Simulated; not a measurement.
Unnamed-code run on BaHfO3 (Pm-3m, 5 atoms in the cell): self-consistent single point.

Level of theory: PBEsol, default PAW files made with PBE (plane waves; the unnamed code).

```yaml
crystal:
  lattice:
    - [4.12246, 0.00000, 0.00000]
    - [0.00000, 4.12246, 0.00000]
    - [0.00000, 0.00000, 4.12246]
  atoms:
    - { symbol: Ba, position: [0.00000, 0.00000, 0.00000] }
    - { symbol: Hf, position: [0.50000, 0.50000, 0.50000] }
    - { symbol: O, position: [0.50000, 0.00000, 0.50000] }
    - { symbol: O, position: [0.00000, 0.50000, 0.50000] }
    - { symbol: O, position: [0.50000, 0.50000, 0.00000] }
```

Reference input (self-consistent single point, DFT, PBE, plane waves, default PAW files): basis.ecutwfc = 420 eV; kpoints.mp_grid.grid = 6 6 6; hamiltonian.xc = pbe; hamiltonian.pseudopotentials = {kind: paw} (the program's default PAW files); scf.occupations.method = fermi_dirac; scf.occupations.width = 0.02 eV. This run's input differs from it in these lines:

Input for the unnamed code:
```diff
@@ -16,3 +16,3 @@
 hamiltonian:
-  xc: pbe
+  xc: pbesol
   pseudopotentials: { kind: paw }
```

Output (repeated stretches shortened):

```
SCF iter   1: F=—  HF=-23152.635109 eV  |F-HF|=—  |Δ(HF+E_count)|=         —  Δρ=1.67e-2  dr2=1.65e-1  ethr=1.77e-3  ⟨swp⟩=8.2  Hψ=3012  notcnv=0
all-band conjugate gradients solve this SCF's bands
preconditioner: auto → Resta (q_TF=auto, 2.612 Å⁻¹)
SCF iter   2: F=—  HF=-23152.593477 eV  |F-HF|=—  |Δ(HF+E_count)|=   4.16e-2  Δρ=3.38e-3  dr2=3.67e-3  ethr=3.06e-4  ⟨swp⟩=2.7  Hψ=1359  notcnv=0  defer=27
   [... lines left out ...]
SCF iter   4: F=—  HF=-23152.592761 eV  |F-HF|=—  |Δ(HF+E_count)|=   8.06e-5  Δρ=5.22e-4  dr2=1.33e-4  ethr=1.16e-6  ⟨swp⟩=2.0  Hψ=794  notcnv=0  defer=28
SCF iter   5: F=—  HF=-23152.592744 eV  |F-HF|=—  |Δ(HF+E_count)|=   1.70e-5  Δρ=8.83e-5  dr2=4.13e-6  ethr=2.47e-7  ⟨swp⟩=2.1  Hψ=1110  notcnv=0  defer=28
SCF iter   6: F=—  HF=-23152.592779 eV  |F-HF|=—  |Δ(HF+E_count)|=   3.45e-5  Δρ=2.41e-5  dr2=3.52e-7  ethr=7.65e-9  ⟨swp⟩=2.4  Hψ=1180  notcnv=0  defer=28
SCF iter   7: F=-23152.592779 eV  HF=-23152.592779 eV  |F-HF|=5.75e-10  |Δ(HF+E_count)|=   3.09e-8  Δρ=5.15e-6  dr2=1.47e-8  ethr=1.85e-10  ⟨swp⟩=10.9  Hψ=3666  notcnv=0
SCF 1 converged in 7 iterations: F = -23152.592779 eV  dr2 = 1.47e-8
Free energy (F): -23152.592779 eV
Internal energy: -23152.592779 eV  (E = F + TS)
E sigma→0 (E₀):  -23152.592779 eV
Fermi energy:    13.793080 eV
--- Forces (eV/Å), atoms counted from 1 ---
  atom   1  Ba     0.00000000     0.00000000     0.00000000
   [... zero for the other atoms too ...]
--- Stress (GPa, compression-positive) ---
        4.548456       0.000000       0.000000
        0.000000       4.548456       0.000000
        0.000000       0.000000       4.548456
  P = ⅓ Tr σ = 4.5485 GPa (45.485 kbar)
  The stress holds the Pulay correction. Without it, at fixed plane waves, as pw.x and ABINIT print it: P = 3.9723 GPa
```

The run converged in 7 iterations. Against the reference run the pressure goes from 10.69 to 4.55 GPa and the gap on the mesh goes from 3.744 to 3.630 eV.

The starting cell has typed, rounded lattice constants, without a prior relaxation at this level. Its lattice was rescaled by a random factor within 2.5 % of one. Spin-orbit coupling is off. With a pressure of about 5 GPa the cell is away from its equilibrium volume at this level. The unnamed code's pressure includes its estimate of the finite-basis (Pulay) stress. Without the estimate this run gives 3.97 GPa.
